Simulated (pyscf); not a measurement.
PySCF, gas phase, ωB97X-D3(BJ)/def2-SVP geometries. Correlated levels are frozen-core, on RHF or UHF. ΔMP2 is the change of the MP2 total energy from the triple- to the quadruple-zeta basis.

SMILES: [CH]S
```xyz
4

C      0.4664     0.1820    -0.0909
S     -0.1583    -0.1408    -1.5908
H      0.5585     1.2926    -0.1088
H     -0.2586    -1.4953    -1.5380
```
Charge 0, spin multiplicity 1.

Q: How much does it cost (ΔH, 298 K, CCSD(T)/def2-TZVPP + ΔMP2(QZVPP)) to split `[CH][SH]` [singlet] at its H–S bond into •HC=S + H•?

A: H–S to •HC=S + H•: 49.1 kcal/mol. The radicals are drawn with the spin at the cut bond; how far it spreads was not checked. :HC–SH [singlet] lies 44.2 kcal/mol over its isomer H₂C=S, and others may lie lower still (electronic energy, ωB97M-D3(BJ)). The CCSD(T) − MP2 part came from the unnamed code, without density fitting, on the same reference. An open-shell T1 diagnostic exceeds 0.045. A UHF reference is spin-contaminated (<S²> up to 1.01), which harms MP2 most.
